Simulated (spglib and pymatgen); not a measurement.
## Cs$_{3}$YF$_{6}$ structure problem

A powder of Cs$_{3}$YF$_{6}$ is cubic.

Simulated powder pattern, Co Kα, λ = 1.79026 Å (kinematic, ideal powder, no thermal factors, no anomalous dispersion; the 18 strongest lines at most, above 1 %, up to 2θ = 90°):

```tsv
2θ (°)	I/Imax (%)
29.60	100
34.86	1.4
36.46	4.5
42.36	33
46.37	1.7
52.52	40
61.45	21
69.67	20
77.47	6.8
85.04	24
```

**Question.** Index the lines and give the lattice centring and cell parameters.

**Answer.** With 1/d² = (h² + k² + l²)/a², the values of sin²θ stand in the ratios 8 : 11 : 12 : 16 : 19 : 24 : 32 : 40 : 48 : 56. Centring F, a = b = c = 9.911 Å, α = β = γ = 90.00°. Lines: 29.60° (220), 34.86° (311), 36.46° (222), 42.36° (400), 46.37° (331), 52.52° (422), 61.45° (440), 69.67° (620), 77.47° (444), 85.04° (642). The structure behind the pattern has space group Fm-3m (No. 225); the lines alone need not fix it.

Structure: Materials Project mp-1113151, relaxed with DFT. Analysis: spglib and pymatgen, 0.01 Å.
